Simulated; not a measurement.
Input (CCSD(T)/cc-pVDZ):

Input for the program:
```yaml
crystal:
  periodic: [false, false, false]
  atoms:
    - {symbol: Ge, position_ang: [-0.08027135, -0.03823055, 0.48885693]}
    - {symbol: O, position_ang: [0.56375199, -1.28176673, -0.83360902]}
    - {symbol: H, position_ang: [1.22471382, -0.78926245, -1.33354929]}
    - {symbol: O, position_ang: [-0.30119500, 1.40681380, -0.76537753]}
    - {symbol: H, position_ang: [-0.75648660, 1.01226333, -1.51798018]}
basis:
  gaussian:
    orbitals: cc-pVDZ
total_charge: -1
magnetization: {spin_polarized: true, initial_magnetization: 1}
correlation: {method: ccsd_t, electrons: outside_noble_gas}
```

Output:

```
Functional definition: HF
integrals: 0.06 GiB planned
672 factors; integrals over basis functions are off by at most 7.9e-4 eV
mean field: 0.22 GiB planned
mean field evaluation 1: about -60578.0558 eV, gradient 1.5e1 eV
mean field evaluation 2: about -60578.0607 eV, gradient 1.5e1 eV
mean field evaluation 4: about -60579.2403 eV, gradient 2.2e0 eV
mean field evaluation 8: about -60579.2853 eV, gradient 1.7e-3 eV
mean field evaluation 16: about -60579.2773 eV, gradient 2.7e-1 eV
mean field evaluation 32: about -60576.3832 eV, gradient 7.6e-4 eV
mean field evaluation 64: about -60575.3335 eV, gradient 1.2e-3 eV
mean field -60579.28529682 eV, -2226.2476725439 hartree, gradient 2.4e-6 eV, S^2 0.768271; 1 other end points of the search recorded, 0 dependent functions left out
determinant -60579.28529682 eV, -2226.2476725439 hartree, with singles and doubles -60592.31957934 eV, -2226.7266735912 hartree
determinant -60576.38322408 eV, -2226.1410233376 hartree, with singles and doubles -60589.69095450 eV, -2226.6300734103 hartree
16 core orbitals not correlated
reference -60579.28529682 eV, -2226.2476725439 hartree; 10, 9 occupied and 39, 40 virtual orbitals, 672 factors
second order -12.52112977 eV of doubles, -0.00000000 eV of singles
coupled cluster: 0.22 GiB planned
cycle   1  -13.03478823 eV  change   -5.1e-4 eV  update   1.3e-3
cycle   2  -13.03486915 eV  change   -8.1e-5 eV  update   1.0e-3
cycle   3  -13.03458634 eV  change    2.8e-4 eV  update   5.5e-4
cycle   4  -13.03487667 eV  change   -2.9e-4 eV  update   2.1e-4
cycle   5  -13.03509542 eV  change   -2.2e-4 eV  update   8.8e-5
cycle   6  -13.03510608 eV  change   -1.1e-5 eV  update   4.8e-5
cycle   7  -13.03505296 eV  change    5.3e-5 eV  update   1.6e-5
cycle   8  -13.03502647 eV  change    2.6e-5 eV  update   4.5e-6
cycle   9  -13.03502468 eV  change    1.8e-6 eV  update   1.8e-6
perturbative correction -0.30417544 eV, -0.0111782413 hartree
Total energy: -60592.62449695 eV, -2226.7378791069 hartree
```
